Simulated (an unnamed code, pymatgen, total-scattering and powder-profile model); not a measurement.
# Which form of AlC?

Calculated pattern (pymatgen): kinematic powder X-ray diffraction, neutral independent atoms without anomalous dispersion, Lorentz-polarisation factor of an unpolarised beam without monochromator, no thermal factor.

Reference patterns for Cu Kα (mean) X-rays, λ = 1.54184 Å (the strongest 22 lines at most, each phase's strongest in the range = 100):

A. AlC: Fm-3m, a = 4.269 Å, 8 atoms in the cell, 3.33 g/cm³.

d 2.465 Å (42, 111), d 2.135 Å (100, 200), d 1.509 Å (60, 220), d 1.287 Å (21, 311), d 1.232 Å (20, 222), d 1.067 Å (10, 400), d 0.979 Å (9.4, 331), d 0.955 Å (32, 420), d 0.872 Å (34, 422), d 0.822 Å (14, 511+333)

B. AlC: F-43m, a = 4.656 Å, 8 atoms in the cell, 2.57 g/cm³.

```tsv
2θ (°)	d (Å)	I	hkl
33.33	2.6882	100.0	111
38.68	2.3280	16.4	200
55.85	1.6462	48.7	220
66.62	1.4038	35.9	311
70.00	1.3441	4.8	222
82.95	1.1640	7.3	400
92.39	1.0682	15.0	331
95.54	1.0411	6.5	420
108.42	0.9504	19.2	422
118.71	0.8961	16.4	511, 333
138.99	0.8231	12.7	440
```

All phases are invented structures, not known compounds.

Simulated profile: kinematic lines, pseudo-Voigt shape with a Gaussian part from the instrument and a Lorentzian part 0.9λ/(D cos θ) + 4ε tan θ from the sample; no absorption or asymmetry.

The scan: Cu Kα1 X-rays, λ = 1.5406 Å; 5° to 150° in steps of 0.01°; instrument width H² = U tan²θ + V tan θ + W with U = 0.0266, V = -0.00675, W = 0.00521 deg²; strongest peak 30000 counts, Poisson noise, background 5 % of it at low angle. Picked peaks:

| 2θ (°) | height |
| --- | --- |
| 36.421 | 44.5 |
| 42.306 | 100.0 |
| 61.374 | 46.2 |
| 73.509 | 13.3 |
| 77.368 | 11.7 |
| 92.399 | 4.4 |
| 103.728 | 3.4 |
| 107.580 | 10.6 |
| 124.232 | 7.4 |
| 139.332 | 2.1 |

Q: Which form is this?

A (AlC, Fm-3m): its lines 111 (d = 2.465 Å) at 36.42°, 200 (d = 2.135 Å) at 42.31°, 220 (d = 1.509 Å) at 61.37° and 420 (d = 0.955 Å) at 107.58° stand free of the others.

The sample is form A alone (crystallites of 60 nm and microstrain 0.0002).

Measured cost of this study's runs, whether or not they are used above (AlC), all on 4 threads of Arm Neoverse V1, shared host:

| program | run | level | atoms | k-mesh | cutoff | runs | wall time |
| --- | --- | --- | --- | --- | --- | --- | --- |
| pymatgen | X-ray powder pattern | – | – | – | – | 2 | 1.5 to 1.8 s each |
| unnamed code | cell relaxation | PBE | 2 | 12×12×12 | 420 eV | 1 | 2.1 s |
| unnamed code | cell relaxation | PBE | 2 | 10×10×10 | 420 eV | 1 | 2.5 s |

[Logs are printed without paths, hosts, clocks, repeated set-up lines and the standing remarks that a program may print on its own settings, such as how far it seeks lower states.]

[A formula made up here can match a known compound.]
